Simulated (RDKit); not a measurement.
Input for RDKit: UFF on C2H6O2 (SMILES OCCO).

```python
from rdkit import Chem
from rdkit.Chem import AllChem, rdDetermineBonds

blocks = [
'''10

O     1.80956280   -0.28655957    0.24353466
C     0.61351063    0.45136091    0.02774652
C    -0.61350895   -0.45136797   -0.02771891
O    -1.80955281    0.28654303   -0.24357601
H     1.99331906   -0.81497638   -0.54053685
H     0.53153131    1.13796827    0.87385869
H     0.66592531    1.05472265   -0.88545512
H    -0.66596610   -1.05470325    0.88549816
H    -0.53149209   -1.13800192   -0.87380597
H    -1.99332916    0.81501421    0.54045485
''',
]
mol = None
for b in blocks:
    f = Chem.MolFromXYZBlock(b)
    rdDetermineBonds.DetermineBonds(f, charge=0)
    mol = f if mol is None else Chem.CombineMols(mol, f)
Chem.SanitizeMol(mol)
print(Chem.MolToSmiles(Chem.RemoveHs(mol)))
ff = AllChem.UFFGetMoleculeForceField(mol, vdwThresh=100.0, ignoreInterfragInteractions=False)
e = ff.CalcEnergy()
print(f'UFF energy {e:.6f} kcal/mol')
```

Output:

```
OCCO
UFF energy 6.127625 kcal/mol
```

The run finished.

Cost: roughly 0.03 core-seconds.
